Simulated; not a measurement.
Reaction (SMILES): O[Si](O)(O)Br [bromo(trihydroxy)silane] -> [O][Si](O)(O)Br + H atom (the H-O bond at the site shown breaks; other sites are not compared here)
Structures are relaxed separately at B3LYP-D3(BJ)/def2-TZVP, one conformer each, not searched for the lowest.

Quantity: bond dissociation energy (electronic energy difference), in eV. Correlated levels leave the core frozen unless marked. UHF or UKS for open shells. No spin-orbit coupling. The frozen core is the preceding noble-gas configuration, with the filled d and f shells of earlier blocks. Non-relativistic. Basis-set limits of correlation are two-point, X^-3; Hartree-Fock from the larger set. The bracket is a focal-point correction in the basis named.

RI-MP2/CBS(def2-TZVPP,def2-QZVPP)+[CCSD(T)-MP2]/def2-TZVPP gives 5.63 eV.

Q: Another calculation gave 5.41 eV. Which level was it?
A. SVWN5/def2-TZVPD
B. BHLYP/def2-TZVPD
C. wB97X-V/def2-TZVPD
D. revPBE/def2-TZVPD

A: C, wB97X-V/def2-TZVPD. The others give 5.26 (BHLYP), 5.73 (SVWN5), 4.98 (revPBE) eV.
